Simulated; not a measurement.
The gradient vanishes at this geometry of [GeBr4]+.

```xyz
5

Br     2.0550    -0.4934     0.5429
Ge    -0.2524    -0.1012     0.0589
Br    -1.1792    -1.7018    -1.2188
Br    -1.4159     0.6612     1.8248
Br     0.7925     1.6353    -1.2079
```
Charge +1, spin multiplicity 2.

Problem. A frequency calculation with B3LYP (VWN5)/def2-TZVP, unrestricted follows. What does it show?

Solution. Minimum. Vibrational wavenumbers (cm⁻¹): 62, 82, 93, 100, 115, 200, 222, 333, 369. No other multiplicity that converged ends lower. At this point <S²> = 0.75.
